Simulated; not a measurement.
Input file for the program: R-wB97X-V/def2-TZVPP on C3H7B (SMILES C=CBC), a point of a torsion scan.

Input for the program:
```yaml
crystal:
  periodic: [false, false, false]
  atoms:
    - {symbol: C, position_ang: [1.65615817, 0.59419900, 0.25503920]}
    - {symbol: C, position_ang: [1.06730121, -0.52740094, -0.15560586]}
    - {symbol: B, position_ang: [-0.42784395, -0.67080317, -0.53966160]}
    - {symbol: C, position_ang: [-1.54872504, 0.19286143, 0.14430760]}
    - {symbol: H, position_ang: [1.10562885, 1.51567446, 0.36106240]}
    - {symbol: H, position_ang: [2.71160190, 0.65613002, 0.47533278]}
    - {symbol: H, position_ang: [1.70657997, -1.39886279, -0.26821922]}
    - {symbol: H, position_ang: [-0.73094404, -1.48075254, -1.33414786]}
    - {symbol: H, position_ang: [-1.18768099, 1.09759687, 0.62655597]}
    - {symbol: H, position_ang: [-2.01856333, -0.41059895, 0.92276371]}
    - {symbol: H, position_ang: [-2.34695857, 0.46574188, -0.54335603]}
basis:
  gaussian:
    orbitals: def2-TZVPP
hamiltonian:
  xc: {name: wB97X-V}
scf: {lower_state_search: off}
```

The head of its log:

```
WARN dft: RAYON_NUM_THREADS=1 ignored (pool sized by the plan → 1); use --threads N
Functional definition: wB97X-V
these checks for a lower state are left out or cut short: stability, starts, cluster_reference, orbital_swaps, neighbouring_geometries, increment
integrals: 0.15 GiB planned
1122 factors; their error is unknown
integrals: 0.18 GiB planned
310 factors; integrals over basis functions are off by at most 1.1e-5 eV
mean field: 1.36 GiB planned
mean field evaluation 1: about -3896.5469 eV, gradient 4.4e1 eV
mean field evaluation 2: about -3899.1122 eV, gradient 2.9e1 eV
```

Problem. Predict the final total energy.

Solution. -143.3601 hartree.
